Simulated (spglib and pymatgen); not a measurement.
Space group Pnma (No. 62); a = 5.459 Å, b = 7.555 Å, c = 5.273 Å, α = β = γ = 90.00°

```tsv
atom	site	symmetry	x	y	z
Yb	4c	.m.	0.0570	0.2500	0.9867
V	4b	-1	0.0000	0.0000	0.5000
O	8d	1	0.2009	0.5421	0.2080
O	4c	.m.	0.4802	0.2500	0.0874
```

### Question
Expand the sites to the full conventional cell.

### Answer
20 atoms, in fractional coordinates:

```json
[
 {"atom": "Yb", "x": "0.0570", "y": "0.2500", "z": "0.9867"},
 {"atom": "Yb", "x": "0.4430", "y": "0.7500", "z": "0.4867"},
 {"atom": "Yb", "x": "0.5570", "y": "0.2500", "z": "0.5133"},
 {"atom": "Yb", "x": "0.9430", "y": "0.7500", "z": "0.0133"},
 {"atom": "V", "x": "0.0000", "y": "0.0000", "z": "0.5000"},
 {"atom": "V", "x": "0.0000", "y": "0.5000", "z": "0.5000"},
 {"atom": "V", "x": "0.5000", "y": "0.0000", "z": "0.0000"},
 {"atom": "V", "x": "0.5000", "y": "0.5000", "z": "0.0000"},
 {"atom": "O", "x": "0.2009", "y": "0.5421", "z": "0.2080"},
 {"atom": "O", "x": "0.2009", "y": "0.9579", "z": "0.2080"},
 {"atom": "O", "x": "0.2991", "y": "0.0421", "z": "0.7080"},
 {"atom": "O", "x": "0.2991", "y": "0.4579", "z": "0.7080"},
 {"atom": "O", "x": "0.7009", "y": "0.5421", "z": "0.2920"},
 {"atom": "O", "x": "0.7009", "y": "0.9579", "z": "0.2920"},
 {"atom": "O", "x": "0.7991", "y": "0.0421", "z": "0.7920"},
 {"atom": "O", "x": "0.7991", "y": "0.4579", "z": "0.7920"},
 {"atom": "O", "x": "0.0198", "y": "0.7500", "z": "0.5874"},
 {"atom": "O", "x": "0.4802", "y": "0.2500", "z": "0.0874"},
 {"atom": "O", "x": "0.5198", "y": "0.7500", "z": "0.9126"},
 {"atom": "O", "x": "0.9802", "y": "0.2500", "z": "0.4126"}
]
```

Structure: Materials Project mp-703673, relaxed with DFT. Worked out with spglib and pymatgen to 0.01 Å.
